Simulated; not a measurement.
Level of theory: B3LYP-D3(BJ)/def2-TZVP. No frequencies were computed at this level.

Input for the program:
```yaml
crystal:
  periodic: [false, false, false]
  atoms:
    - { symbol: O, position_ang: [-1.457313, 0.499744, -1.014623] }
    - { symbol: C, position_ang: [-0.832065, -0.505903, -0.263713] }
    - { symbol: C, position_ang: [0.527531, -0.153754, 0.142541] }
    - { symbol: C, position_ang: [1.581478, 0.548845, 0.29878] }
    - { symbol: O, position_ang: [1.50131, -0.799283, 0.968988] }
    - { symbol: H, position_ang: [-1.482194, 1.318758, -0.506847] }
    - { symbol: H, position_ang: [-1.408224, -0.763965, 0.640502] }
    - { symbol: H, position_ang: [-0.796097, -1.394739, -0.904115] }
    - { symbol: H, position_ang: [2.365574, 1.250297, 0.265298] }
basis:
  gaussian: { orbitals: def2-tzvp }
hamiltonian:
  xc: b3lyp
  dispersion: d3bj
relax:
  max_steps: 150
```

Output:

```
Functional definition: B3LYP
1018 factors; their error is unknown
mean field evaluation 1: about -7261.7254 eV, gradient 6.1e1 eV
mean field evaluation 2: about -7256.2091 eV, gradient 8.4e1 eV
mean field evaluation 4: about -7268.7017 eV, gradient 5.3e0 eV
mean field evaluation 8: about -7268.7583 eV, gradient 2.6e-1 eV
mean field evaluation 16: about -7268.7526 eV, gradient 3.9e-4 eV
mean field -7268.75255108 eV, -267.1217293147 hartree, gradient 9.8e-6 eV, S^2 0.000000; 0 other end points of the search recorded, 0 dependent functions left out
reference -7268.75279650 eV, -267.1217383339 hartree; 19, 19 occupied and 160, 160 virtual orbitals, 1018 factors
relax step   1: F+E_penalty+E_count = -7268.99892352 eV  Δ(F+E_penalty+E_count) = +0.000e0 eV  max|allowed force component| = 1.045e0 eV/Å  Δτ_max = 0.0000 Å  (31 SCF iters, accepted)
these checks for a lower state are left out or cut short: starts, cluster_reference, orbital_swaps, neighbouring_geometries, increment
1018 factors; their error is unknown
mean field -7268.78502385 eV, -267.1229226672 hartree, gradient 2.5e-5 eV, S^2 0.000000; 0 other end points of the search recorded, 0 dependent functions left out
reference -7268.78526855 eV, -267.1229316596 hartree; 19, 19 occupied and 160, 160 virtual orbitals, 1018 factors
relax step   2: F+E_penalty+E_count = -7269.03138011 eV  Δ(F+E_penalty+E_count) = -3.246e-2 eV  max|allowed force component| = 5.995e-1 eV/Å  Δτ_max = 0.0216 Å  (34 SCF iters, accepted)
these checks for a lower state are left out or cut short: starts, cluster_reference, orbital_swaps, neighbouring_geometries, increment
1018 factors; their error is unknown
mean field evaluation 32: about -7268.7969 eV, gradient 1.0e-2 eV
mean field -7268.79689253 eV, -267.1233588329 hartree, gradient 1.1e-5 eV, S^2 0.000000; 0 other end points of the search recorded, 0 dependent functions left out
reference -7268.79713643 eV, -267.1233677961 hartree; 19, 19 occupied and 160, 160 virtual orbitals, 1018 factors
relax step   3: F+E_penalty+E_count = -7269.04318087 eV  Δ(F+E_penalty+E_count) = -1.180e-2 eV  max|allowed force component| = 1.166e-1 eV/Å  Δτ_max = 0.0323 Å  (34 SCF iters, accepted)
these checks for a lower state are left out or cut short: starts, cluster_reference, orbital_swaps, neighbouring_geometries, increment
1018 factors; their error is unknown
mean field -7268.79921603 eV, -267.1234442202 hartree, gradient 1.3e-5 eV, S^2 0.000000; 0 other end points of the search recorded, 0 dependent functions left out
reference -7268.79945924 eV, -267.1234531578 hartree; 19, 19 occupied and 160, 160 virtual orbitals, 1018 factors
relax step   4: F+E_penalty+E_count = -7269.04590886 eV  Δ(F+E_penalty+E_count) = -2.728e-3 eV  max|allowed force component| = 1.585e-1 eV/Å  Δτ_max = 0.0599 Å  (33 SCF iters, accepted)
these checks for a lower state are left out or cut short: starts, cluster_reference, orbital_swaps, neighbouring_geometries, increment
1018 factors; their error is unknown
mean field -7268.80094647 eV, -267.1235078124 hartree, gradient 1.2e-5 eV, S^2 0.000000; 0 other end points of the search recorded, 0 dependent functions left out
reference -7268.80118953 eV, -267.1235167448 hartree; 19, 19 occupied and 160, 160 virtual orbitals, 1018 factors
relax step   5: F+E_penalty+E_count = -7269.04759771 eV  Δ(F+E_penalty+E_count) = -1.689e-3 eV  max|allowed force component| = 8.538e-2 eV/Å  Δτ_max = 0.0135 Å  (35 SCF iters, accepted)
these checks for a lower state are left out or cut short: starts, cluster_reference, orbital_swaps, neighbouring_geometries, increment
1018 factors; their error is unknown
mean field -7268.80234301 eV, -267.1235591343 hartree, gradient 2.7e-5 eV, S^2 0.000000; 0 other end points of the search recorded, 0 dependent functions left out
reference -7268.80258587 eV, -267.1235680594 hartree; 19, 19 occupied and 160, 160 virtual orbitals, 1018 factors
relax step   6: F+E_penalty+E_count = -7269.04930541 eV  Δ(F+E_penalty+E_count) = -1.708e-3 eV  max|allowed force component| = 1.571e-1 eV/Å  Δτ_max = 0.0186 Å  (36 SCF iters, accepted)
these checks for a lower state are left out or cut short: starts, cluster_reference, orbital_swaps, neighbouring_geometries, increment
1018 factors; their error is unknown
mean field -7268.80431030 eV, -267.1236314308 hartree, gradient 2.6e-5 eV, S^2 0.000000; 0 other end points of the search recorded, 0 dependent functions left out
reference -7268.80455193 eV, -267.1236403106 hartree; 19, 19 occupied and 160, 160 virtual orbitals, 1018 factors
relax step   7: F+E_penalty+E_count = -7269.05273334 eV  Δ(F+E_penalty+E_count) = -3.428e-3 eV  max|allowed force component| = 1.677e-1 eV/Å  Δτ_max = 0.0506 Å  (34 SCF iters, accepted)
these checks for a lower state are left out or cut short: starts, cluster_reference, orbital_swaps, neighbouring_geometries, increment
1018 factors; their error is unknown
mean field evaluation 64: about -7268.8097 eV, gradient 7.4e-2 eV
mean field -7268.80483840 eV, -267.1236508382 hartree, gradient 1.7e-5 eV, S^2 0.000000; 0 other end points of the search recorded, 0 dependent functions left out
reference -7268.80507971 eV, -267.1236597062 hartree; 19, 19 occupied and 160, 160 virtual orbitals, 1018 factors
relax step   8: F+E_penalty+E_count = -7269.05369946 eV  Δ(F+E_penalty+E_count) = -9.661e-4 eV  max|allowed force component| = 1.646e-1 eV/Å  Δτ_max = 0.0248 Å  (35 SCF iters, accepted)
these checks for a lower state are left out or cut short: starts, cluster_reference, orbital_swaps, neighbouring_geometries, increment
1018 factors; their error is unknown
mean field -7268.80628941 eV, -267.1237041620 hartree, gradient 1.1e-5 eV, S^2 0.000000; 0 other end points of the search recorded, 0 dependent functions left out
reference -7268.80653109 eV, -267.1237130436 hartree; 19, 19 occupied and 160, 160 virtual orbitals, 1018 factors
relax step   9: F+E_penalty+E_count = -7269.05519479 eV  Δ(F+E_penalty+E_count) = -1.495e-3 eV  max|allowed force component| = 6.123e-2 eV/Å  Δτ_max = 0.0209 Å  (36 SCF iters, accepted)
these checks for a lower state are left out or cut short: starts, cluster_reference, orbital_swaps, neighbouring_geometries, increment
1018 factors; their error is unknown
mean field -7268.80651938 eV, -267.1237126133 hartree, gradient 1.1e-5 eV, S^2 0.000000; 0 other end points of the search recorded, 0 dependent functions left out
reference -7268.80676101 eV, -267.1237214931 hartree; 19, 19 occupied and 160, 160 virtual orbitals, 1018 factors
relax step  10: F+E_penalty+E_count = -7269.05546587 eV  Δ(F+E_penalty+E_count) = -2.711e-4 eV  max|allowed force component| = 2.105e-2 eV/Å  Δτ_max = 0.0032 Å  (37 SCF iters, accepted)
these checks for a lower state are left out or cut short: starts, cluster_reference, orbital_swaps, neighbouring_geometries, increment
1018 factors; their error is unknown
mean field -7268.80659659 eV, -267.1237154506 hartree, gradient 1.1e-5 eV, S^2 0.000000; 0 other end points of the search recorded, 0 dependent functions left out
reference -7268.80683818 eV, -267.1237243291 hartree; 19, 19 occupied and 160, 160 virtual orbitals, 1018 factors
relax step  11: F+E_penalty+E_count = -7269.05560585 eV  Δ(F+E_penalty+E_count) = -1.400e-4 eV  max|allowed force component| = 1.690e-2 eV/Å  Δτ_max = 0.0057 Å  (36 SCF iters, accepted)
these checks for a lower state are left out or cut short: starts, cluster_reference, orbital_swaps, neighbouring_geometries, increment
1018 factors; their error is unknown
mean field evaluation 96: about -7268.8066 eV, gradient 1.1e-5 eV
mean field -7268.80656871 eV, -267.1237144259 hartree, gradient 1.2e-5 eV, S^2 0.000000; 0 other end points of the search recorded, 0 dependent functions left out
reference -7268.80681024 eV, -267.1237233021 hartree; 19, 19 occupied and 160, 160 virtual orbitals, 1018 factors
relax step  12: F+E_penalty+E_count = -7269.05568163 eV  Δ(F+E_penalty+E_count) = -7.578e-5 eV  max|allowed force component| = 1.854e-2 eV/Å  Δτ_max = 0.0045 Å  (36 SCF iters, accepted)
these checks for a lower state are left out or cut short: starts, cluster_reference, orbital_swaps, neighbouring_geometries, increment
1018 factors; their error is unknown
mean field -7268.80656130 eV, -267.1237141536 hartree, gradient 1.1e-5 eV, S^2 0.000000; 0 other end points of the search recorded, 0 dependent functions left out
reference -7268.80680276 eV, -267.1237230273 hartree; 19, 19 occupied and 160, 160 virtual orbitals, 1018 factors
relax step  13: F+E_penalty+E_count = -7269.05571513 eV  Δ(F+E_penalty+E_count) = -3.350e-5 eV  max|allowed force component| = 9.731e-3 eV/Å  Δτ_max = 0.0039 Å  (36 SCF iters, accepted)
1018 factors; their error is unknown
mean field evaluation 128: about -7268.8066 eV, gradient 2.7e-4 eV
mean field -7268.80656130 eV, -267.1237141536 hartree, gradient 1.1e-5 eV, S^2 0.000000; 1 other end points of the search recorded, 0 dependent functions left out
reference -7268.80680276 eV, -267.1237230273 hartree; 19, 19 occupied and 160, 160 virtual orbitals, 1018 factors
Total energy: -7269.05595660 eV, -267.1328792619 hartree
Atom 0 at    -1.413136     0.524766    -1.012898 Å, force     0.007173    -0.007415     0.009731 eV/Å
Atom 1 at    -0.816311    -0.509588    -0.260692 Å, force    -0.007325    -0.002952     0.000928 eV/Å
Atom 2 at     0.554606    -0.187312     0.183602 Å, force    -0.001118    -0.002058     0.000558 eV/Å
Atom 3 at     1.560211     0.594021     0.197233 Å, force     0.004361    -0.006400    -0.000437 eV/Å
Atom 4 at     1.398280    -0.863660     1.024815 Å, force    -0.006797     0.005888    -0.005451 eV/Å
Atom 5 at    -1.460264     1.317651    -0.466460 Å, force    -0.000894    -0.005087    -0.001918 eV/Å
Atom 6 at    -1.400206    -0.781731     0.629095 Å, force     0.005368     0.004495    -0.008662 eV/Å
Atom 7 at    -0.779040    -1.393480    -0.902185 Å, force    -0.001289     0.009484     0.003631 eV/Å
Atom 8 at     2.355860     1.299332     0.234301 Å, force     0.000520     0.004044     0.001620 eV/Å
Dipole moment:    -0.184141     0.368428    -0.003857 e Å
```

Cost: around 80 core-seconds (rough).
